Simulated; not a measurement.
Species: CF (charge +1, singlet). 
Geometry from a B3LYP-D3(BJ)/def2-TZVP optimisation:
```
C
F 1 1.1559
```
Charge +1, spin multiplicity 1.

Quantity: vertical ionisation energy (to the doublet state of charge +2; each state is the SCF solution reached for its spin), in eV. Cores are frozen in the correlated levels unless marked. Open shells are spin-unrestricted. No spin-orbit coupling. Non-relativistic. CBS marks a two-point X^-3 extrapolation of the correlation energy; Hartree-Fock from the larger set.

```json
[
 {"level": "SVWN5/def2-TZVPD", "program": "unnamed code", "vertical ionisation energy (eV)": "25.76"},
 {"level": "r2SCAN/def2-TZVPD", "program": "unnamed code", "vertical ionisation energy (eV)": "___"},
 {"level": "PBE0/def2-TZVPD", "program": "unnamed code", "vertical ionisation energy (eV)": "25.76"},
 {"level": "CCSD/def2-TZVPPD", "program": "unnamed code", "vertical ionisation energy (eV)": "___"},
 {"level": "CCSD/aug-cc-pVQZ", "program": "unnamed code", "vertical ionisation energy (eV)": "26.00"},
 {"level": "CCSD/def2-QZVPPD", "program": "unnamed code", "vertical ionisation energy (eV)": "25.98"},
 {"level": "CCSD(T)/CBS(aug-cc-pVTZ,aug-cc-pVQZ)", "program": "unnamed code", "vertical ionisation energy (eV)": "25.99"}
]
```

Problem. Fill in the missing entries.

Solution. 
- r2SCAN/def2-TZVPD, vertical ionisation energy (eV): 25.55
- CCSD/def2-TZVPPD, vertical ionisation energy (eV): 25.91
